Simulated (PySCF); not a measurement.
Gas-phase reaction: Al(OH)3 + 2 HOF = AlF2OH + 2 H2O2

Energies from PySCF, thermal terms from the rigid-rotor harmonic-oscillator model, ideal gas at 1 bar. S°(298 K) at PBE0/def2-TZVP differs from the NASA 1993 table for H2O2 (-8 J/mol/K); whether the harmonic model or the table's entry is off was not settled. † marks an energy on the PBE0/def2-TZVP geometry and frequencies; other levels use their own. All species are closed-shell singlets. No R ln 2 is added for the mirror-image form of H2O2. Al(OH)3, AlF2OH: computed as isolated molecules; such fragments, hydroxides, amides, oligomers or adducts are transient or little studied in the gas. The harmonic model lacks anharmonicity and excited electronic states, which grow with temperature; levels with a mode under 35 cm⁻¹ are left out. Internal rotation in H2O2 is treated as a harmonic vibration of one conformer, which makes the entropy rough.

ΔH° and ΔS° at 298 K: BLYP/def2-TZVP† -230 kJ, -4 J/K; M06-2X/def2-TZVP† -241 kJ, -4 J/K; PBE/def2-SVP -229 kJ, -3 J/K; PBE0/def2-QZVP† -245 kJ, -4 J/K; r2SCAN/def2-TZVP† -236 kJ, -4 J/K.

Q: With the heat capacities included, give log10 K (1 bar) at 600, 1000, 1400, 1600, 2000 K from BLYP/def2-TZVP†, M06-2X/def2-TZVP†, PBE/def2-SVP, PBE0/def2-QZVP†, r2SCAN/def2-TZVP†.

A: 
```json
[
 {"T (K)": "600", "BLYP/def2-TZVP†": "19.8", "M06-2X/def2-TZVP†": "20.7", "PBE/def2-SVP": "19.7", "PBE0/def2-QZVP†": "21.1", "r2SCAN/def2-TZVP†": "20.3"},
 {"T (K)": "1000", "BLYP/def2-TZVP†": "11.7", "M06-2X/def2-TZVP†": "12.2", "PBE/def2-SVP": "11.6", "PBE0/def2-QZVP†": "12.4", "r2SCAN/def2-TZVP†": "11.9"},
 {"T (K)": "1400", "BLYP/def2-TZVP†": "8.1", "M06-2X/def2-TZVP†": "8.5", "PBE/def2-SVP": "8.1", "PBE0/def2-QZVP†": "8.7", "r2SCAN/def2-TZVP†": "8.3"},
 {"T (K)": "1600", "BLYP/def2-TZVP†": "7.0", "M06-2X/def2-TZVP†": "7.4", "PBE/def2-SVP": "7.0", "PBE0/def2-QZVP†": "7.5", "r2SCAN/def2-TZVP†": "7.2"},
 {"T (K)": "2000", "BLYP/def2-TZVP†": "5.5", "M06-2X/def2-TZVP†": "5.8", "PBE/def2-SVP": "5.5", "PBE0/def2-QZVP†": "5.9", "r2SCAN/def2-TZVP†": "5.6"}
]
```
